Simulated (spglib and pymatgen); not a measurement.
Space group R-3, hexagonal axes (No. 148); a = 15.7675 Å, b = 15.7675 Å, c = 8.3940 Å, α = 90.00°, β = 90.00°, γ = 120.00°

```csv
atom,site,symmetry,x,y,z
Re,18f,1,0.3101,0.1103,0.0206
Re,18f,1,0.1866,0.0413,0.3109
P,6c,3.,0.0000,0.0000,0.3687
P,18f,1,0.1419,0.0513,0.0544
P,18f,1,0.3186,0.2658,0.0610
P,18f,1,0.0107,0.1984,0.5860
P,18f,1,0.5319,0.0717,0.0717
```

Primitive lattice vectors (Å):
```
 7.8837   4.5517   2.7980
-7.8837   4.5517   2.7980
 0.0000  -9.1034   2.7980
```

Problem. Compute the reciprocal basis b1, b2, b3 (a_i·b_j = 2π δ_ij).

Solution. rows in 1/Å:
```
 0.3985   0.2301   0.7485
-0.3985   0.2301   0.7485
 0.0000  -0.4601   0.7485
```

Zone volume 0.4118 Å⁻³.

Problem. Reduce the Γ-centred 6×6×6 Monkhorst–Pack mesh by symmetry and time reversal: how many points are left?

Solution. 40 of 216.

The structure is the DFT-relaxed one (GGA, GGA+U or r2SCAN) of Materials Project entry mp-22437. Worked out with spglib and pymatgen to 0.01 Å.
